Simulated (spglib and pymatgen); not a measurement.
Space group Immm (No. 71); a = 4.300 Å, b = 9.715 Å, c = 12.384 Å, α = β = γ = 90.00°

```tsv
atom	site	symmetry	x	y	z
Yb	2c	mmm	0.0000	0.0000	0.5000
Yb	4i	mm2	0.0000	0.0000	0.2017
Ga	8l	m..	0.0000	0.2801	0.3636
Ga	8l	m..	0.0000	0.3669	0.1567
Ga	2b	mmm	0.5000	0.0000	0.0000
Pt	4g	m2m	0.0000	0.1818	0.0000
```

Question: List all atoms of the conventional cell.

Answer: 28 atoms, in fractional coordinates:

```json
[
 {"atom": "Yb", "x": "0.0000", "y": "0.0000", "z": "0.5000"},
 {"atom": "Yb", "x": "0.5000", "y": "0.5000", "z": "0.0000"},
 {"atom": "Yb", "x": "0.0000", "y": "0.0000", "z": "0.2017"},
 {"atom": "Yb", "x": "0.0000", "y": "0.0000", "z": "0.7983"},
 {"atom": "Yb", "x": "0.5000", "y": "0.5000", "z": "0.2983"},
 {"atom": "Yb", "x": "0.5000", "y": "0.5000", "z": "0.7017"},
 {"atom": "Ga", "x": "0.0000", "y": "0.2801", "z": "0.3636"},
 {"atom": "Ga", "x": "0.0000", "y": "0.2801", "z": "0.6364"},
 {"atom": "Ga", "x": "0.0000", "y": "0.7199", "z": "0.3636"},
 {"atom": "Ga", "x": "0.0000", "y": "0.7199", "z": "0.6364"},
 {"atom": "Ga", "x": "0.5000", "y": "0.2199", "z": "0.1364"},
 {"atom": "Ga", "x": "0.5000", "y": "0.2199", "z": "0.8636"},
 {"atom": "Ga", "x": "0.5000", "y": "0.7801", "z": "0.1364"},
 {"atom": "Ga", "x": "0.5000", "y": "0.7801", "z": "0.8636"},
 {"atom": "Ga", "x": "0.0000", "y": "0.3669", "z": "0.1567"},
 {"atom": "Ga", "x": "0.0000", "y": "0.3669", "z": "0.8433"},
 {"atom": "Ga", "x": "0.0000", "y": "0.6331", "z": "0.1567"},
 {"atom": "Ga", "x": "0.0000", "y": "0.6331", "z": "0.8433"},
 {"atom": "Ga", "x": "0.5000", "y": "0.1331", "z": "0.3433"},
 {"atom": "Ga", "x": "0.5000", "y": "0.1331", "z": "0.6567"},
 {"atom": "Ga", "x": "0.5000", "y": "0.8669", "z": "0.3433"},
 {"atom": "Ga", "x": "0.5000", "y": "0.8669", "z": "0.6567"},
 {"atom": "Ga", "x": "0.0000", "y": "0.5000", "z": "0.5000"},
 {"atom": "Ga", "x": "0.5000", "y": "0.0000", "z": "0.0000"},
 {"atom": "Pt", "x": "0.0000", "y": "0.1818", "z": "0.0000"},
 {"atom": "Pt", "x": "0.0000", "y": "0.8182", "z": "0.0000"},
 {"atom": "Pt", "x": "0.5000", "y": "0.3182", "z": "0.5000"},
 {"atom": "Pt", "x": "0.5000", "y": "0.6818", "z": "0.5000"}
]
```

Structure: Materials Project mp-1104517, relaxed with DFT. By spglib and pymatgen, symprec 0.01 Å.
